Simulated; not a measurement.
A self-consistent single point of CsK₂TlF₆ (Fm-3m, 10 atoms in the cell) with the unnamed code.

Method: HSE06 (plane waves, PAW; the unnamed code).

```
CsK2TlF6
1.0
    0.00000     4.96124     4.96124
    4.96124     0.00000     4.96124
    4.96124     4.96124     0.00000
K Cs Tl F
2 1 1 6
Direct
  0.75000   0.75000   0.75000
  0.25000   0.25000   0.25000
  0.50000   0.50000   0.50000
  0.00000   0.00000   0.00000
  0.77893   0.22107   0.22107
  0.22107   0.77893   0.77893
  0.22107   0.77893   0.22107
  0.77893   0.22107   0.77893
  0.22107   0.22107   0.77893
  0.77893   0.77893   0.22107
```

Reference input (self-consistent single point, DFT, PBE0, plane waves, default PAW files): basis.ecutwfc = 420 eV; kpoints.mp_grid.grid = 3 3 3; hamiltonian.xc = pbe0; hamiltonian.pseudopotentials = {kind: paw}, with the files named one by one; scf.occupations.method = gaussian; scf.occupations.width = 0.01 eV. This run's input differs from it in these lines:

Input for the unnamed code:
```diff
@@ -22,3 +22,3 @@
 hamiltonian:
-  xc: pbe0
+  xc: hse06
   pseudopotentials:
```

Output (repeated stretches shortened):

```
   [... inner SCF lines left out ...]
SCF 1 stopped early in 3 iterations: F = -25047.178903 eV  dr2 = 8.93e-5
Functional: x = pbe(κ = 0.804, μ = 0.2195149727645171) + 0.25 (exact − pbe) at short range (hse, ω = 0.20786987370883472 Å⁻¹), c = pbe(β = 0.06672455060314922); HSE06 as pw.x's `hse` composes it (authors' and Libxc's form: `xc: wpbeh`)
Exchange kernel: α = 0.2500, screened, ω = 0.2079 Å⁻¹, Wigner–Seitz truncation, v(0) = 1045.2855 eV·Å³, q-mesh 3×3×3, nearest image of the exchange supercell L = 21.05 Å, pair-density grid 30×30×30, without the augmentation charges, whose exchange [...]
   [... lines left out ...]
hybrid outer 2: dexx = +6.732e-7 eV, tail = 2.18e-8 eV, Δε = 5.70e-3 eV (about 1.34e-4 eV left of the loop's levels), ΔF = 1.54e-2 eV/Å (tail 1.76e-3)
Exchange kernel: α = 0.2500, screened, ω = 0.2079 Å⁻¹, Wigner–Seitz truncation, v(0) = 1045.2855 eV·Å³, q-mesh 3×3×3, nearest image of the exchange supercell L = 21.05 Å, pair-density grid 30×30×30, without the augmentation charges, whose exchange [...]
SCF 4 converged in 2 iterations: F = -25055.911325 eV  dr2 = 1.58e-10
hybrid outer 3: dexx = +3.315e-10 eV, tail = 4.30e-10 eV, Δε = 4.38e-5 eV (about 7.79e-6 eV left of the loop's levels), ΔF = 6.44e-5 eV/Å (tail 1.22e-4)
hybrid SCF converged: 3 outer / 12 inner (+3 warm-up), last move |dexx| = 3.31e-10 eV, tail = 4.30e-10 eV
Stability not checked (fock_operator)
Free energy (F): -25055.911325 eV
Frozen-core exchange: fock
Internal energy: -25055.911325 eV  (E = F + TS)
E sigma→0 (E₀):  -25055.911325 eV
Fermi energy:    1.983558 eV
--- Forces (eV/Å), atoms counted from 1 ---
  atom   1  K      0.00000000     0.00000000     0.00000000
  atom   2  K     -0.00000000    -0.00000000    -0.00000000
  atom   3  Cs     0.00000000    -0.00000000    -0.00000000
  atom   4  Tl     0.00000000    -0.00000000    -0.00000000
   [... lines left out ...]
  atom  10  F     -0.00000000    -0.00000000     0.47991144
--- Stress (GPa, compression-positive) ---
       -1.532070       0.000000       0.000000
        0.000000      -1.532070      -0.000000
        0.000000      -0.000000      -1.532070
  P = ⅓ Tr σ = -1.5321 GPa (-15.321 kbar)
  The stress holds the Pulay correction. Without it, at fixed plane waves, as pw.x and ABINIT print it: P = -1.6985 GPa
```

The run converged, with 15 iterations in all over 4 SCF loops. Against the reference run the pressure hardly changes (-1.56 to -1.53 GPa), the largest force moves little (0.484 to 0.480 eV/Å) and the gap on the mesh goes from 6.007 to 5.243 eV.

The starting cell comes from a database of computed structures (which also holds hypothetical and non-ambient phases and stackings), without a prior relaxation at this level. Spin-orbit coupling is off. The unnamed code's pressure includes its estimate of the finite-basis (Pulay) stress.

Cost on one core of a shared machine: roughly 50 s.
